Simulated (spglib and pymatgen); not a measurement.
Simulated powder pattern, Cu Kα, λ = 1.54184 Å (kinematic, ideal powder, no thermal factors, no anomalous dispersion; the 14 strongest lines at most, above 1 %, up to 2θ = 90°):

```csv
2θ (°),I/Imax (%)
13.10,17
21.47,38
25.23,9.9
26.37,81
30.54,100
37.64,18
43.74,73
51.80,36
54.28,25
63.57,12
70.06,15
72.16,32
80.35,24
86.36,12
```

Task: Which structure gives this pattern?
A) Cs2NaYBr6, Fm-3m (No. 225), a = b = c = 11.5119 Å, α = β = γ = 90.00°
B) Cs2NaScBr6, Fm-3m (No. 225), a = b = c = 11.2750 Å, α = β = γ = 90.00°
C) Cs2NaPrBr6, Fm-3m (No. 225), a = b = c = 11.7082 Å, α = β = γ = 90.00°
D) Cs2NaPrCl6, Fm-3m (No. 225), a = b = c = 11.1220 Å, α = β = γ = 90.00°

Result: C, Cs2NaPrBr6, Fm-3m (No. 225), a = b = c = 11.7082 Å, α = β = γ = 90.00°

Other candidates: Cs2NaYBr6, DFT-relaxed, Materials Project mp-571467; Cs2NaPrCl6, DFT-relaxed, Materials Project mp-1111820; Cs2NaScBr6, DFT-relaxed, Materials Project mp-1112534.

The structure is the DFT-relaxed one (GGA, GGA+U or r2SCAN) of Materials Project entry mp-1112146. Worked out with spglib and pymatgen to 0.01 Å.
